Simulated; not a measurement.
# CaSiS3 (built on the sites of a database entry of CaSnO3): a soft mode frozen in

Which phase does CaSiS3 (built on the sites of a database entry of CaSnO3) fall into along its unstable mode, and how much energy does it gain?

Method: DFT LDA, scalar-relativistic, plane waves, PAW.

Report form: the programs' logs are mostly left out.

The structure was built from a prototype and need not be the compound's stable phase.

**1. Set-up**

Symmetry: Pm-3m, No. 221, cubic system. The conventional cell has a = 4.989 Å, b = 4.989 Å, c = 4.989 Å, α = 90.00°, β = 90.00°, γ = 90.00°. Nearest to Ca lie 6 S at 2.49 Å. Nearest to Si lie 12 S at 3.53 Å. Nearest to S lie 2 Ca at 2.49 Å. Farther neighbours and most contacts between anions are not listed.

**2. Phonons on a q mesh**

The cell comes from relaxations at this level that are not shown. Stability and thermal properties need the whole zone. Linear response on a 2×2×2 q mesh gives force constants as far as a supercell of that size would.

Input file input.yaml:

```yaml
crystal:
  lattice:
    - [4.9888460449, 0.0, 0.0]
    - [0.0, 4.9888460449, 0.0]
    - [0.0, 0.0, 4.9888460449]
  atoms:
    - { symbol: Ca, position: [0.5, 0.5, 0.5] }
    - { symbol: Si, position: [0.0, 0.0, 0.0] }
    - { symbol: S, position: [0.0, 0.5, 0.5] }
    - { symbol: S, position: [0.5, 0.0, 0.5] }
    - { symbol: S, position: [0.5, 0.5, 0.0] }
kpoints:
  mp_grid: { grid: [6, 6, 6] }
hamiltonian:
  xc: lda
scf:
  occupations: { method: methfessel_paxton, width: 0.15 }
output:
  eigenvalues: true
phonons:
  method: dfpt
  qmesh: [2, 2, 2]
  temperatures: { t_max: 1000, t_step: 50 }
  qpath:
    path:
      - [[0.0, 0.0, 0.0], [0.0, 0.5, 0.0], [0.5, 0.5, 0.0], [0.0, 0.0, 0.0], [0.5, 0.5, 0.5], [0.0, 0.5, 0.0]]
      - [[0.5, 0.5, 0.5], [0.5, 0.5, 0.0]]
    npoints: 10
```

Launch:

```console
$ dft run input.yaml --threads 4 --pin off --max-ram 7168MiB --backend cpu --events-out ev --progress --plain --runs-dir out
```

Elapsed: 91 s, on 4 threads of Arm Neoverse V2, shared host; peak memory 0.76 GiB.

Numbers from this step:

| Property | Result |
| --- | --- |
| volume per atom | 24.83 Å³ |
| gap on the k-mesh | 0 eV |
| sum-rule residual before enforcement | 1.18e-5 eV/Å² |
| lowest frequency on the path | -239.0 cm⁻¹ |
| point group | m-3m |
| highest frequency on the path or at a solved wavevector | 475.8 cm⁻¹ |
| highest optical mode at the zone centre (no LO-TO term) | 475.8 cm⁻¹ |
| lowest optical zone-centre mode | -238.8 cm⁻¹ |
| lowest mode on the q mesh (acoustic modes at Γ apart) | -239.0 cm⁻¹ |

Frequencies (cm⁻¹) solved at each irreducible wavevector; negative means imaginary. Frequencies by wavevector, by row:

| q in reciprocal lattice units | star | mode 1 | mode 2 | mode 3 | mode 4 | mode 13 | mode 14 | mode 15 |
| --- | --- | --- | --- | --- | --- | --- | --- | --- |
| 0 0 0 | 1 | -238.8 | -238.8 | -238.8 | -146.9 | 475.8 | 475.8 | 475.8 |
| 0 0 -0.5 | 3 | -221.3 | -221.3 | -186.5 | -159.2 | 350.8 | 474.2 | 474.2 |
| 0 -0.5 -0.5 | 3 | -223.4 | -223.4 | -173.2 | -164.5 | 360.5 | 360.9 | 473.1 |
| -0.5 -0.5 -0.5 | 1 | -239 | -239 | -239 | -170.7 | 363.4 | 373.5 | 373.5 |

Interpolated from a 2×2×2 q mesh. The phonon branches at the labelled points (cm⁻¹):

| point | branch 1 | branch 2 | branch 3 | branch 4 | branch 12 | branch 13 | branch 14 | branch 15 |
| --- | --- | --- | --- | --- | --- | --- | --- | --- |
| Γ | -239 | -239 | -239 | -147 | 0 | 476 | 476 | 476 |
| halfway | -230 | -230 | -213 | -168 | 167 | 438 | 475 | 475 |
| X | -221 | -221 | -186 | -159 | 305 | 351 | 474 | 474 |
| halfway | -220 | -205 | -199 | -180 | 301 | 356 | 439 | 474 |
| M | -223 | -223 | -173 | -164 | 298 | 360 | 361 | 473 |
| halfway | -224 | -218 | -202 | -170 | 162 | 438 | 438 | 474 |
| Γ | -239 | -239 | -239 | -147 | 0 | 476 | 476 | 476 |
| halfway | -224 | -224 | -184 | -170 | 160 | 438 | 439 | 439 |
| R | -239 | -239 | -239 | -171 | 293 | 363 | 374 | 374 |
| halfway | -225 | -215 | -207 | -177 | 298 | 361 | 439 | 440 |
| X | -221 | -221 | -186 | -159 | 305 | 351 | 474 | 474 |
| jump to R | -239 | -239 | -239 | -171 | 293 | 363 | 374 | 374 |
| halfway | -230 | -230 | -214 | -169 | 295 | 364 | 367 | 440 |
| M | -223 | -223 | -173 | -164 | 298 | 360 | 361 | 473 |

Symmetry leaves 4 wavevectors to solve. The lowest mode among them, the acoustic zeros apart, lies at q = (-0.5, -0.5, -0.5) and is imaginary, 239.0i cm⁻¹, so the energy falls along it.

**3. The mode frozen in, largest atomic shift 0 Å**

The mode followed lies at q = (-0.5, -0.5, -0.5) with frequency 239.0i cm⁻¹ and is 3-fold degenerate, the softest among the wavevectors solved. At small amplitude the distorted cell has space group no. 74 by a symmetry search on the positions. The undistorted cell that holds it gives the zero of energy on the same k mesh.

System of this step: CaSiS3 (built on the sites of a database entry of CaSnO3). It takes space group Pm-3m (No. 221, cubic). The conventional cell has a = 4.989 Å, b = 4.989 Å, c = 4.989 Å, α = 90.00°, β = 90.00°, γ = 90.00°. Nearest to Ca lie 6 S at 2.49 Å. Nearest to Si lie 12 S at 3.53 Å. S has 2 Ca at 2.49 Å nearest. Farther neighbours and most contacts between anions are not listed.

Input file input.yaml:

```yaml
crystal:
  lattice:
    - [4.9888460449, 4.9888460449, 0.0]
    - [4.9888460449, 0.0, 4.9888460449]
    - [4.9888460449, 0.0, -4.9888460449]
  atoms:
    - { symbol: Ca, position: [0.5, 0.25, 0.75] }
    - { symbol: Ca, position: [0.5, 0.75, 0.25] }
    - { symbol: Si, position: [0.0, 0.0, 0.0] }
    - { symbol: Si, position: [0.0, 0.5, 0.5] }
    - { symbol: S, position: [0.5, 0.0, 0.5] }
    - { symbol: S, position: [0.5, 0.5, 0.0] }
    - { symbol: S, position: [0.0, 0.5, 0.0] }
    - { symbol: S, position: [0.0, 0.0, 0.5] }
    - { symbol: S, position: [0.5, 0.0, 0.0] }
    - { symbol: S, position: [0.5, 0.5, 0.5] }
kpoints:
  mp_grid: { grid: [6, 6, 6] }
hamiltonian:
  xc: lda
scf:
  occupations: { method: methfessel_paxton, width: 0.15 }
output:
  forces: true
  stress: true
  eigenvalues: true
```

It took 2 s on 4 threads; peak memory 0.62 GiB.

This step gave:

| Item | Value |
| --- | --- |
| pressure | -0.08849 GPa |
| energy from the undistorted cell | 0 meV/atom |

The run ends at a pressure of -0.09 GPa.

**4. The mode frozen in, largest atomic shift 0.6 Å**

The atoms are moved along the unstable eigenvector, the largest shift by 0.6 Å, with the cell fixed.

Input file input.yaml:

```yaml
crystal:
  lattice:
    - [4.9888460449, 4.9888460449, 0.0]
    - [4.9888460449, 0.0, 4.9888460449]
    - [4.9888460449, 0.0, -4.9888460449]
  atoms:
    - { symbol: Ca, position: [0.5, 0.25, 0.75] }
    - { symbol: Ca, position: [0.5, 0.75, 0.25] }
    - { symbol: Si, position: [-0.0850425258, 0.0850425258, 0.0] }
    - { symbol: Si, position: [0.0850425258, 0.4149574742, 0.5] }
    - { symbol: S, position: [0.4626499628, 0.0373500372, 0.5] }
    - { symbol: S, position: [0.5373500372, 0.4626499628, 0.0] }
    - { symbol: S, position: [0.0, 0.4813249814, -0.0186750186] }
    - { symbol: S, position: [0.0, 0.0186750186, 0.5186750186] }
    - { symbol: S, position: [0.5, 0.0186750186, 0.0186750186] }
    - { symbol: S, position: [0.5, 0.4813249814, 0.4813249814] }
kpoints:
  mp_grid: { grid: [6, 6, 6] }
hamiltonian:
  xc: lda
scf:
  occupations: { method: methfessel_paxton, width: 0.15 }
output:
  forces: true
  stress: true
  eigenvalues: true
```

Elapsed: 6.4 s, on 4 threads; peak memory 0.77 GiB.

Numbers from this step:

```
pressure                         : 0.6652 GPa
energy from the undistorted cell : -269.4 meV/atom
```

The energy, extrapolated to zero smearing, is -269.35 meV/atom against the undistorted cell.

The run ends at a pressure of 0.67 GPa, with forces up to 2.6 eV/Å.

**5. Energy along the mode, all amplitudes (two of the runs are shown above)**

An imaginary frequency means negative curvature, so the energy should fall and then rise again as anharmonic terms take over.

This step gave:

```yaml
depth_at_the_lowest_point_sampled: 269.4 meV/atom
largest_atomic_shift_at_that_point: 0.6 Å
```

Energy from the parent against largest atomic shift:

| largest atomic shift (Å) | energy from the parent (meV/atom) |
| --- | --- |
| 0.000 | 0 |
| 0.040 | -1.39 |
| 0.080 | -5.55 |
| 0.140 | -16.9 |
| 0.220 | -41.0 |
| 0.320 | -84.8 |
| 0.450 | -161 |
| 0.600 | -269 |

Displacement at unit largest shift by atom:

| atom | x (Å) | y (Å) | z (Å) | size |
| --- | --- | --- | --- | --- |
| Ca1 | 0.000 | 0.000 | 0.000 | 0.000 |
| Ca2 | 0.000 | 0.000 | 0.000 | 0.000 |
| Si3 | 0.000 | -0.707 | 0.707 | 1.000 |
| Si4 | 0.000 | 0.707 | -0.707 | 1.000 |
| S5 | 0.000 | -0.311 | 0.311 | 0.440 |
| S6 | 0.000 | 0.311 | -0.311 | 0.440 |
| S7 | -0.311 | 0.000 | 0.000 | 0.311 |
| S8 | 0.311 | 0.000 | 0.000 | 0.311 |
| S9 | 0.311 | 0.000 | 0.000 | 0.311 |
| S10 | -0.311 | 0.000 | 0.000 | 0.311 |

The lowest of the steps tried is the last one, at 0.6 Å, 269 meV/atom below the parent; the bottom of the well need not coincide with a step.

**6. Relaxing from the distorted cell**

Starting from the lowest point found, all atoms and the cell are let go, so that strain and other modes of the same symmetry can join in.

input.yaml: that of step 4 with these lines changed.

```diff
@@ -26 +26,6 @@
   eigenvalues: true
+relax:
+  adjacent_minimum: "off"
+  f_tol: 0.002
+  max_steps: 120
+  cell: { stress_tol: 0.03 }
```

The job ended after 2.2 min (4 threads; peak memory 0.89 GiB).

Step by step:

| step | energy less that of the first step (eV) | largest force component (eV/Å) | pressure (GPa) | volume (Å³) |
| --- | --- | --- | --- | --- |
| 1 | 0.0000 | 1.8044 | 0.67 | 248.33 |
| 2 | -1.6773 | 1.6954 | 0.72 | 253.72 |
| 3 | -3.4137 | 1.2198 | 0.83 | 261.51 |
| 4 | -4.8391 | 1.2641 | 1.98 | 267.56 |
| 5 | -6.7013 | 1.7761 | 1.81 | 272.79 |
| 6 | -8.3056 | 1.6887 | 1.86 | 277.01 |
| 7 | -9.8266 | 1.1109 | -0.27 | 279.11 |
| 8 | -11.1386 | 0.6383 | -0.78 | 277.02 |
| 9 | -11.8029 | 0.3325 | 0.15 | 273.13 |
| 10 | -11.8462 | 0.3520 | -0.14 | 276.48 |
| 11 | -11.8733 | 0.1072 | -0.15 | 278.01 |
| 12 | -11.8774 | 0.0305 | -0.05 | 278.49 |
| 13 | -11.8786 | 0.0058 | 0.03 | 278.63 |
| 14 | -11.8788 | 0.0014 | 0.01 | 278.69 |
| 15* | -11.9099 | 0.0044 | 0.15 | 278.69 |
| 16 | -11.9130 | 0.0076 | 0.04 | 280.86 |
| 17 | -11.9132 | 0.0012 | 0.00 | 281.66 |
| 18* | -11.9135 | 0.0012 | 0.00 | 281.66 |

Relaxation steps marked * repeat the geometry before them on a plane-wave basis chosen anew for their cell, so energy and pressure can jump there.

Forces are held to the 8 operations that the run works with; a distortion that breaks them can't arise in this run.

| cell as run | before | after | change |
| --- | --- | --- | --- |
| a (Å) | 7.055 | 7.462 | +5.8 % |
| b (Å) | 7.055 | 7.462 | +5.8 % |
| c (Å) | 7.055 | 7.462 | +5.8 % |
| α (°) | 90.00 | 90.12 | +0.1 % |
| β (°) | 60.00 | 49.99 | -16.7 % |
| γ (°) | 60.00 | 69.21 | +15.4 % |
| volume (Å³/atom) | 24.83 | 28.17 | +13.4 % |

The atoms that moved most (Å, as changes of fractional coordinates times the final cell):

| atom | dx | dy | dz | length |
| --- | --- | --- | --- | --- |
| Si3 | 0.000 | -1.278 | 1.278 | 1.807 |
| Si4 | 0.000 | 1.278 | -1.278 | 1.807 |
| S8 | 0.877 | 0.000 | 0.000 | 0.877 |
| S7 | -0.877 | 0.000 | 0.000 | 0.877 |
| S9 | 0.877 | 0.000 | 0.000 | 0.877 |
| S10 | -0.877 | 0.000 | 0.000 | 0.877 |
| S6 | 0.000 | -0.521 | 0.521 | 0.736 |
| S5 | 0.000 | 0.521 | -0.521 | 0.736 |

The relaxed structure:

```xyz
10
Lattice="5.2706 5.2258 -0.7672 5.2706 -0.7672 5.2258 5.2706 0.7672 -5.2258" Properties=species:S:1:pos:R:3 pbc="T T T"
Ca    7.9059    2.9965   -2.9965
Ca    7.9059    2.2293    2.2293
Si    0.0000   -1.7876    1.7876
Si    5.2706    1.7876   -1.7876
S     5.2706    3.2933   -3.2933
S     5.2706    1.9325    2.5261
S     1.5609   -0.3836    2.6129
S     3.7096    0.3836   -2.6129
S     3.7096    2.6129   -0.3836
S     6.8315    2.6129   -0.3836
```

Numbers from this step:

```yaml
pressure: 0.004080 GPa
volume_per_atom: 28.17 Å³
gap_on_the_k_mesh: 0.7901 eV
```

The distorted start has space group Imma; the relaxation ends in Imma.

**7. Results**

```json
{
 "unstable mode of the parent": "q = (-0.5, -0.5, -0.5), 239i cm⁻¹",
 "depth at the lowest point sampled": "269 meV/atom",
 "largest atomic shift at that point": "0.6 Å",
 "space group reached (within 0.01 Å)": "Imma",
 "energy gained over the parent (first relaxation, on the mesh of the frozen mode)": "1461 meV/atom",
 "volume per atom, phase reached": "28.2 Å³",
 "gap on the k-mesh, phase reached": "0.790 eV"
}
```

What this shows: Along this mode the structure falls into Imma, 1461 meV/atom below the parent. At the parent's cell the well is 269.4 meV/atom deep on the steps tried, with its lowest point at a shift of 0.6 Å. That is the last step tried, so the steps alone don't bracket the bottom of the well. Relaxing atoms and cell changes the gain by +1191.73 meV/atom against the lowest step (energies at zero smearing). Most of the total comes from this relaxation. The modes of the phase reached were not computed on this path. Of the 6 patterns followed to their end from this parent, this one reaches the lowest energy. Each path keeps the symmetry of its pattern, so a lower phase may lie along a pattern not tried. With no gap, or one that is small against the smearing, the frequencies hang on the k mesh and the smearing, most of all near Kohn anomalies. The volume moved by more than a tenth on the k mesh of the start, so the energy gain is rough. A phonon run warned that its eigensolver left some bands unconverged in a pass. The starting cell was built on a prototype and not taken from a measurement, so the phase need not exist.

[Logs are printed without paths, hosts, clocks, repeated set-up lines and the standing remarks that a program may print on its own settings, such as how far it seeks lower states.]

[Hosts, paths, dates, database ids (printed as entryN), source tags and the programs' standing remarks are cut or masked in the printed files.]
